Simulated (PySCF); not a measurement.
BeF, SMILES [Be+][F], charge +1. Atoms are numbered in the order given.

```xyz
2

Be     0.0000     0.0000    -0.9123
F      0.0000     0.0000     0.4055
```
Charge +1, spin multiplicity 1.

Coordinates come from a PBE0-D3(BJ)/def2-TZVPD optimisation. The multiplicity is an assumed one; other spin states were not compared.

Calculation: M06-2X/def2-TZVPD (PySCF).

Mulliken values depend strongly on the basis, most of all with diffuse functions as here. ESP charges are fitted to the potential on shells at 1.4 to 2.0 van der Waals radii. Atomic charges (e):

```csv
atom,IAO,Mulliken,ESP fit,meta-Löwdin
Be1,1.87,0.79,1.53,1.76
F2,-0.87,0.21,-0.53,-0.76
```
